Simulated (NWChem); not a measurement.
```json
[
 {"": "A", "SMILES": "N[Si]I", "formula": "SiNH2I, singlet", "geometry optimised at": "PBE0/def2-SVP"},
 {"": "B", "SMILES": "BrC(=C)Cl", "formula": "C2H2BrCl", "geometry optimised at": "PBE0/def2-SVP"},
 {"": "C", "SMILES": "FC([SiH](F)F)F", "formula": "CH2F4Si", "geometry optimised at": "B3LYP/6-31G* (spherical d)"},
 {"": "D", "SMILES": "O[SiH3]", "formula": "SiH4O", "geometry optimised at": "PBE0/def2-SVP"}
]
```

Problem. Rank by vertical ionisation energy (ΔSCF), lowest first, as NWChem gives it at B3LYP/def2-SVP; def2 core potentials past Kr. Flexible species stand in one conformer each, which need not be the lowest.

Solution. A (8.88 eV), B (9.49 eV), D (11.11 eV), C (11.57 eV)
